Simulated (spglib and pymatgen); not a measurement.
Space group Fm-3m (No. 225); a = b = c = 9.0299 Å, α = β = γ = 90.00°

```
atom  site  symmetry       x       y       z
----  ----  --------  ------  ------  ------
K       4b      m-3m  0.5000  0.5000  0.5000
Rb      8c      -43m  0.2500  0.2500  0.2500
Fe      4a      m-3m  0.0000  0.0000  0.0000
F      24e      4m.m  0.0000  0.0000  0.2175
```

**Question.** Do the factor-group analysis of the Γ-point phonons.

**Answer.** Point group m-3m, 10 atoms in the primitive cell, 30 modes. Γ = A1g + Eg + T1g + 2T2g + 5T1u + T2u. Acoustic: T1u. IR active: 4T1u. Raman active: A1g + Eg + 2T2g. Silent: T1g + T2u. (Labels as in phonopy's character tables, standard setting.)

Structure: Materials Project mp-561067, relaxed with DFT. Analysis: spglib and pymatgen, 0.01 Å.
